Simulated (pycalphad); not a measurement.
Source of the numbers: pycalphad with the COST 507 light-alloy database (1999); pressure 1 atm. These are 1990s assessments: newer ones move some temperatures and phases. Phase fractions are per mole of atoms.

Alloy Cu-6.45Mg (at.%). At 1250 K the liquid holds 7.74 and the FCC_A1 solid 1.02 at.% Mg; the final invariant liquid holds 20.9 at.%.

Problem. Use the Scheil equation x_L = x₀ f_L^(k−1) with a constant partition coefficient to estimate the liquid left at the invariant point, and compare with a stepwise Scheil-Gulliver run on the full database.

Solution. k = 0.13, so f_L = (20.9/6.45)^(1/(k − 1)) ≈ 0.26. The stepwise run (steps of 2 K), in which k changes along the path, leaves 0.23 at 999 K.

FCC_A1 is fcc.
